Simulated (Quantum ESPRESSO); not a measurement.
```
CsRb2Cl6Sb
1.0
    0.00000     5.91512     5.91512
    5.91512     0.00000     5.91512
    5.91512     5.91512     0.00000
Cs Rb Sb Cl
1 2 1 6
Direct
  0.50000   0.50000   0.50000
  0.75000   0.75000   0.75000
  0.25000   0.25000   0.25000
  0.00000   0.00000   0.00000
  0.77491   0.22509   0.22509
  0.22509   0.77491   0.77491
  0.22509   0.77491   0.22509
  0.77491   0.22509   0.77491
  0.22509   0.22509   0.77491
  0.77491   0.77491   0.22509
```
The geometry is a computed Materials Project entry, not a measured one. It is CsRb2SbCl6 in Fm-3m; whether this form has been observed was not checked. Stability against distortions was not tested.

A lattice sum over point charges, one formal value an element (Cs +1, Rb +1, Sb +3, Cl -1), with no Sternheimer factor, costs far less than a self-consistent run. Taken along the main axis of each site's self-consistent tensor, it gives:

| site | V along that axis, point charges (a.u.) |
|---|---|
| Cl (atoms 5, 6, 7, 8, 9, 10) | 0.040 |

Task: How do the values of the PAW reconstruction of the field gradient on a scalar-relativistic PBE ground state (a modified build of Quantum ESPRESSO, JTH datasets) compare?

Result: 
```json
[
 {"site": "Cl", "Vzz, PAW (a.u.)": "0.940", "PAW over point charges": "23"}
]
```
  Cores are frozen. Against all-electron runs on small test molecules, this scheme's |Vzz| missed by −3 to −9 % on Cl.
